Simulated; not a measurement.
## A series of runs on a (001) slab of ScB2 (parent structure as set up here; 12 atoms in the cell)

```xyz
12
Lattice="3.9992 0.0000 0.0000 -3.9992 3.9992 0.0000 0.0000 0.0000 25.8975" Properties=species:S:1:pos:R:3 pbc="T T T"
B      1.9996     0.0000    10.8278
B      0.0000     1.9996    10.8278
B      0.0000     1.9996     8.0000
B      1.9996     0.0000     8.0000
B      1.9996     0.0000    16.4836
B      0.0000     1.9996    16.4836
B      0.0000     1.9996    13.6557
B      1.9996     0.0000    13.6557
Sc     0.0000     0.0000    12.2418
Sc     1.9996     1.9996     9.4139
Sc     0.0000     0.0000    17.8975
Sc     1.9996     1.9996    15.0696
```

Base run A: the program with PBE, self-consistent single point.

Its settings: basis.ecutwfc = 420 eV; kpoints.mp_grid.grid = 6 6 1; hamiltonian.xc = pbe; hamiltonian.pseudopotentials = {kind: paw} (the program's default PAW files); scf.occupations.method = cold; scf.occupations.width = 0.1 eV; efield.axis = 3; efield.dipole_correction = true.

The starting cell was generated: these elements placed on a structure prototype, without a prior relaxation; it need not be a known phase or ordering of this composition. The slab is cut from that crystal, and its faces are unrelaxed. Spin polarisation is off, though cut faces can carry moments; the slab shows no gap. In the base run, forces exceed 1 eV/Å.

ΔF is the free energy per atom less that of run A. 

Run A gave: largest force (eV/Å) 1.752; TS (meV/atom) 0.3; k-points 10.

Runs:
- B: kpoints.mp_grid.grid, scf.occupations.width = 4 4 1, 0.03 eV
- C: kpoints.mp_grid.grid, scf.occupations.width = 4 4 1, 0.1 eV
- D: kpoints.mp_grid.grid, scf.occupations.width = 4 4 1, 0.3 eV
- E: kpoints.mp_grid.grid, scf.occupations.width = 5 5 1, 0.03 eV
- F: kpoints.mp_grid.grid, scf.occupations.width = 5 5 1, 0.1 eV
- G: kpoints.mp_grid.grid, scf.occupations.width = 5 5 1, 0.3 eV
- H: kpoints.mp_grid.grid, scf.occupations.width = 6 6 1, 0.03 eV
- I: kpoints.mp_grid.grid, scf.occupations.width = 6 6 1, 0.3 eV
- J: kpoints.mp_grid.grid, scf.occupations.width = 7 7 1, 0.03 eV
- K: kpoints.mp_grid.grid, scf.occupations.width = 7 7 1, 0.1 eV
- L: kpoints.mp_grid.grid, scf.occupations.width = 7 7 1, 0.3 eV

### Question
What does run F change against A?

### Answer
The free energy goes up by 1.7 meV/atom and the largest force goes from 1.752 to 1.824 eV/Å.

### Question
What does run K change against A?

### Answer
The free energy goes up by 1.1 meV/atom and the largest force goes from 1.752 to 1.722 eV/Å.

```csv
run,ΔF (meV/atom),largest force (eV/Å),TS (meV/atom),k-points
A,0.00,1.752,0.3,10
B,2.6,1.826,0.4,6
C,2.3,1.829,0.0,6
D,4.0,1.817,-0.9,6
E,2.5,1.811,0.3,6
F,1.66,1.824,0.8,6
G,-0.41,1.743,1.4,6
H,0.20,1.725,0.1,10
I,-0.60,1.766,-1.2,10
J,1.36,1.736,0.0,10
K,1.09,1.722,0.7,10
L,-0.30,1.725,0.0,10
```

Keys are those of the program.
